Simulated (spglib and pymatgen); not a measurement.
Input:

```
Tb4Sb3
1.0
   -4.60670     4.60670     4.60670
    4.60670    -4.60670     4.60670
    4.60670     4.60670    -4.60670
Tb Sb
8 6
Direct
  0.50000   0.00000   0.35698
  0.00000   0.85698   0.50000
  0.14302   0.14302   0.14302
  0.85698   0.50000   0.00000
  0.00000   0.35698   0.50000
  0.50000   0.00000   0.85698
  0.35698   0.50000   0.00000
  0.64302   0.64302   0.64302
  0.87500   0.12500   0.75000
  0.62500   0.37500   0.25000
  0.75000   0.87500   0.12500
  0.25000   0.62500   0.37500
  0.12500   0.75000   0.87500
  0.37500   0.25000   0.62500
```

Q: Determine the space group and list the independent atoms.

A: Cubic, point group -43m, Pearson symbol cI28; the primitive cell holds 14 atoms. Sites, in one of the equivalent choices of origin:

Space group I-43d (No. 220); a = b = c = 9.2134 Å, α = β = γ = 90.00°

```csv
atom,site,symmetry,x,y,z
Tb,16c,.3.,0.0715,0.0715,0.0715
Sb,12a,-4..,0.0000,0.2500,0.3750
```

Structure: Materials Project mp-2045, relaxed with DFT. Analysis: spglib and pymatgen, 0.01 Å.
